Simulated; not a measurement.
An input for the program (As2PtS2 (heterobilayer)):

```yaml
crystal:
  lattice:
    - [3.6008887354, 0.0, 0.0]
    - [-1.8004443677, 3.1184611211, 0.0]
    - [0.0, 0.0, 35.1]
  atoms:
    - { symbol: Pt, position: [0.0, 0.0, 0.4502861351] }
    - { symbol: S, position: [0.3333333333, 0.6666666667, 0.4844125448] }
    - { symbol: S, position: [0.6666666667, 0.3333333333, 0.4152999303] }
    - { symbol: As, position: [0.0, 0.0, 0.5847000697] }
    - { symbol: As, position: [0.6666666667, 0.3333333333, 0.545929321] }
  periodic: [true, true, false]
kpoints:
  mp_grid: { grid: [9, 9, 1] }
hamiltonian:
  xc: pbe
  pseudopotentials: { kind: paw, paw: { folder: soft_1 } }
scf:
  occupations: { method: fixed }
gw:
  n_empty_bands: 226
  ecut_chi: 100
  qp_bands: [v1, c1]
  qp_kpoints: []
  bse:
    transition_bands: [v6, c5]
    qp_source: scissors
    spin: both
    broadening: 0.05
    e_max: 5
    de: 0.05
    n_excitons: 12
    scissors: 0.637
```

```sh
dft run input.yaml --threads 4 --pin off --max-ram 17510MiB --backend cpu --events-out ev --progress --plain --runs-dir out
```

**Question.** Estimate wall time and host memory on 4 threads of Arm Neoverse V1, shared host.

It took 6.4 min; on shared hardware allow 3.2 min to 13 min. Peak host memory was 2.5 GiB. The sizes that set the cost: 7593 plane waves a state, 12 irreducible k points, 256 bands summed, 831 plane waves in the screening, 2430 rows in the electron-hole matrix and 14 SCF cycles.

The kernel grows as the square of the matrix size, and full diagonalisation as its cube.

[Paths, hosts, dates, memory and timing lines, banners, echoed tables and standing remarks are left out of the program output.]

[Logs are printed without paths, hosts, clocks, repeated set-up lines and the standing remarks that a program may print on its own settings, such as how far it seeks lower states.]

[Runs of the session that timed out or met a known fault of the program may be left out.]

[Cells called generated may have been cut or substituted from an entry of the Crystallography Open Database or the Materials Project.]

[Hosts, paths, dates, database ids (printed as entryN), source tags and the programs' standing remarks are cut or masked in the printed files.]
